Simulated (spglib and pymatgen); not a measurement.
Space group P-62m (No. 189); a = 7.552 Å, b = 7.552 Å, c = 3.983 Å, α = 90.00°, β = 90.00°, γ = 120.00°

```json
[
 {"atom": "Ce", "site": "3f", "symmetry": "m2m", "x": "0.0000", "y": "0.5878", "z": "0.0000"},
 {"atom": "In", "site": "3g", "symmetry": "m2m", "x": "0.7483", "y": "0.7483", "z": "0.5000"},
 {"atom": "Ir", "site": "1a", "symmetry": "-62m", "x": "0.0000", "y": "0.0000", "z": "0.0000"},
 {"atom": "Ir", "site": "2d", "symmetry": "-6..", "x": "0.3333", "y": "0.6667", "z": "0.5000"}
]
```

Generate every atomic position in the conventional cell.

9 atoms, in fractional coordinates:

```csv
atom,x,y,z
Ce,0.0000,0.5878,0.0000
Ce,0.4122,0.4122,0.0000
Ce,0.5878,0.0000,0.0000
In,0.0000,0.2517,0.5000
In,0.2517,0.0000,0.5000
In,0.7483,0.7483,0.5000
Ir,0.0000,0.0000,0.0000
Ir,0.3333,0.6667,0.5000
Ir,0.6667,0.3333,0.5000
```

The structure is the DFT-relaxed one (GGA, GGA+U or r2SCAN) of Materials Project entry mp-20449. By spglib and pymatgen, symprec 0.01 Å.
